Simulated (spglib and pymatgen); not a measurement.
Space group I4/mmm (No. 139); a = b = 7.1499 Å, c = 11.3072 Å, α = β = γ = 90.00°

```tsv
atom	site	symmetry	x	y	z
Yb	4e	4mm	0.0000	0.0000	0.1725
Yb	4d	-4m2	0.0000	0.5000	0.2500
Si	16m	..m	0.3166	0.3166	0.1082
Si	8i	m2m.	0.0000	0.3342	0.0000
```

Q: Compute the powder pattern for Co Kα radiation (λ = 1.79026 Å).

A: Simulated powder pattern, Co Kα, λ = 1.79026 Å (kinematic, ideal powder, no thermal factors, no anomalous dispersion; the 30 strongest lines at most, above 1 %, up to 2θ = 90°):

```json
[
 {"2θ (°)": "17.04", "d (Å)": "6.043", "I/Imax (%)": "22", "hkl": "(101)"},
 {"2θ (°)": "18.22", "d (Å)": "5.654", "I/Imax (%)": "48", "hkl": "(002)"},
 {"2θ (°)": "27.48", "d (Å)": "3.769", "I/Imax (%)": "5.8", "hkl": "(112)"},
 {"2θ (°)": "29.00", "d (Å)": "3.575", "I/Imax (%)": "82", "hkl": "(200)"},
 {"2θ (°)": "31.15", "d (Å)": "3.334", "I/Imax (%)": "32", "hkl": "(103)"},
 {"2θ (°)": "33.83", "d (Å)": "3.077", "I/Imax (%)": "17", "hkl": "(211)"},
 {"2θ (°)": "34.46", "d (Å)": "3.022", "I/Imax (%)": "100", "hkl": "(202)"},
 {"2θ (°)": "41.48", "d (Å)": "2.528", "I/Imax (%)": "57", "hkl": "(220)"},
 {"2θ (°)": "42.54", "d (Å)": "2.467", "I/Imax (%)": "62", "hkl": "(114)"},
 {"2θ (°)": "43.08", "d (Å)": "2.438", "I/Imax (%)": "69", "hkl": "(213)"},
 {"2θ (°)": "45.14", "d (Å)": "2.332", "I/Imax (%)": "32", "hkl": "(301)"},
 {"2θ (°)": "45.65", "d (Å)": "2.308", "I/Imax (%)": "53", "hkl": "(222)"},
 {"2θ (°)": "47.62", "d (Å)": "2.217", "I/Imax (%)": "21", "hkl": "(204)"},
 {"2θ (°)": "49.06", "d (Å)": "2.156", "I/Imax (%)": "15", "hkl": "(105)"},
 {"2θ (°)": "50.48", "d (Å)": "2.099", "I/Imax (%)": "6.4", "hkl": "(312)"},
 {"2θ (°)": "52.77", "d (Å)": "2.014", "I/Imax (%)": "12", "hkl": "(303)"},
 {"2θ (°)": "60.10", "d (Å)": "1.787", "I/Imax (%)": "18", "hkl": "(400)"},
 {"2θ (°)": "60.92", "d (Å)": "1.766", "I/Imax (%)": "26", "hkl": "(116)"},
 {"2θ (°)": "60.92", "d (Å)": "1.766", "I/Imax (%)": "20", "hkl": "(314)"},
 {"2θ (°)": "61.34", "d (Å)": "1.755", "I/Imax (%)": "9.0", "hkl": "(323)"},
 {"2θ (°)": "63.36", "d (Å)": "1.704", "I/Imax (%)": "17", "hkl": "(402)"},
 {"2θ (°)": "67.32", "d (Å)": "1.615", "I/Imax (%)": "4.9", "hkl": "(332)"},
 {"2θ (°)": "68.10", "d (Å)": "1.599", "I/Imax (%)": "22", "hkl": "(420)"},
 {"2θ (°)": "69.25", "d (Å)": "1.575", "I/Imax (%)": "16", "hkl": "(413)"},
 {"2θ (°)": "71.16", "d (Å)": "1.538", "I/Imax (%)": "32", "hkl": "(422)"},
 {"2θ (°)": "72.67", "d (Å)": "1.511", "I/Imax (%)": "3.7", "hkl": "(404)+(226)"},
 {"2θ (°)": "73.79", "d (Å)": "1.491", "I/Imax (%)": "12", "hkl": "(325)"},
 {"2θ (°)": "76.39", "d (Å)": "1.448", "I/Imax (%)": "55", "hkl": "(316)+(334)"},
 {"2θ (°)": "82.23", "d (Å)": "1.361", "I/Imax (%)": "13", "hkl": "(118)"},
 {"2θ (°)": "84.06", "d (Å)": "1.337", "I/Imax (%)": "7.4", "hkl": "(433)+(503)"}
]
```

Structure: Materials Project mp-1189414, relaxed with DFT. Analysis: spglib and pymatgen, 0.01 Å.
